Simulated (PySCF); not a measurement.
All values below come from PBE-D3(BJ)/def2-TZVP // PBE0-D4/def2-TZVP (PySCF). Gas-phase values, no solvent. One relaxed conformer stands for a flexible species; it need not be the lowest. Excitations are Tamm–Dancoff values on a coarser integration grid. The basis has no diffuse functions, so Rydberg states are missing or too high.

Reference species (SMILES): `O[SiH2]Cl` (H–O–Si–Cl torsion 61°) (neutral, multiplicity 1).

| Property | Result |
|---|---|
| T1 excitation (TDA) | 6.60 eV |
| LUMO | -0.70 eV |
| S1 excitation (TDA) | 6.84 eV |

Changed species: `[C-]#[N+][SiH2]O` (X = isocyano; the reference has X = chloro).

Question: Give the shifts of the T1 excitation (TDA), LUMO and S1 excitation (TDA).

Answer: the T1 excitation (TDA) drops by 1.70 eV, to 4.90 eV; the LUMO decreases by 1.04 eV, to -1.74 eV; the S1 excitation (TDA) falls by 0.75 eV, to 6.09 eV.
